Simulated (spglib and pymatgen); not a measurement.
Space group Fmmm (No. 69); a = 3.2221 Å, b = 4.6547 Å, c = 13.5102 Å, α = β = γ = 90.00°

```tsv
atom	site	symmetry	x	y	z
Nb	8i	mm2	0.0000	0.0000	0.3395
Tc	4a	mmm	0.0000	0.0000	0.0000
```

Q: Expand the sites to the full conventional cell.

A: 12 atoms, in fractional coordinates:

```
atom       x       y       z
----  ------  ------  ------
Nb    0.0000  0.0000  0.3395
Nb    0.0000  0.0000  0.6605
Nb    0.0000  0.5000  0.1605
Nb    0.0000  0.5000  0.8395
Nb    0.5000  0.0000  0.1605
Nb    0.5000  0.0000  0.8395
Nb    0.5000  0.5000  0.3395
Nb    0.5000  0.5000  0.6605
Tc    0.0000  0.0000  0.0000
Tc    0.0000  0.5000  0.5000
Tc    0.5000  0.0000  0.5000
Tc    0.5000  0.5000  0.0000
```

Structure: Materials Project mp-1220634, relaxed with DFT. By spglib and pymatgen, symprec 0.01 Å.
